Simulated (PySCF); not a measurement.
Gas-phase reaction: Ga(OH)3 ⇌ GaOH + H2O2

Energies from PySCF (xtb for GFN2), thermal terms from the rigid-rotor harmonic-oscillator model, ideal gas at 1 bar. † marks an energy on the PBE0/def2-TZVP geometry and frequencies; other levels use their own. 6-31G* has spherical d functions here. All species are closed-shell singlets. Ga: all electrons, no relativistic terms. Ga(OH)3, GaOH: computed as isolated molecules; such fragments, hydroxides, amides, oligomers or adducts are transient or little studied in the gas. Warning, point group unlike the PBE0 one: GaOH, H2O2 (GFN2-xTB).

ωB97M-V/def2-TZVP† gives ΔH°(298 K) = 438 kJ.

### Question
What do HF/def2-TZVP†, HF/6-31G*, GFN2-xTB give?

### Answer
HF/def2-TZVP†: 466 kJ; HF/6-31G*: 438 kJ; GFN2-xTB: 310 kJ. For scale, ΔH°(298 K) is 438 kJ at this level, 452 kJ at ωB97X-V/def2-TZVP†, and runs from 310 to 504 kJ over the 19 levels computed.
